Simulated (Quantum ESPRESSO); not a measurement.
Cs3ScBr6, space group Fm-3m (No. 225):

```
Cs3ScBr6
1.0
    0.00000     6.07706     6.07706
    6.07706     0.00000     6.07706
    6.07706     6.07706     0.00000
Cs Sc Br
3 1 6
Direct
  0.75000   0.75000   0.75000
  0.25000   0.25000   0.25000
  0.50000   0.50000   0.50000
  0.00000   0.00000   0.00000
  0.78084   0.21916   0.21916
  0.21916   0.78084   0.78084
  0.21916   0.78084   0.21916
  0.78084   0.21916   0.78084
  0.21916   0.21916   0.78084
  0.78084   0.78084   0.21916
```
Geometry: a computed entry of the Materials Project; it was not checked against measured cells. It is Cs3ScBr6 in Fm-3m; whether this form has been observed was not checked. Stability against distortions was not tested. The run has no spin polarisation.

| site | Wyckoff letter | site symmetry |
|---|---|---|
| Cs1 | c | -43m |
| Cs2 | b | m-3m |
| Sc | a | m-3m |
| Br | e | 4mm |

Cores are frozen. Against all-electron runs on small test molecules, this scheme's |Vzz| missed by −5 % on Br.

**Question.** Where does symmetry force the field gradient to vanish or to be axial, and what does the PAW reconstruction of the field gradient on a scalar-relativistic PBE ground state (a modified build of Quantum ESPRESSO, JTH datasets) give?

**Answer.** 
| site | by symmetry | Vzz (a.u.) | η_Q |
|---|---|---|---|
| Cs1 | vanishes (cubic site) | 0 | – |
| Cs2 | vanishes (cubic site) | 0 | – |
| Sc | vanishes (cubic site) | 0 | – |
| Br | axial, η = 0 (an axis of order 3 or more) | 1.133 | 0.00 |
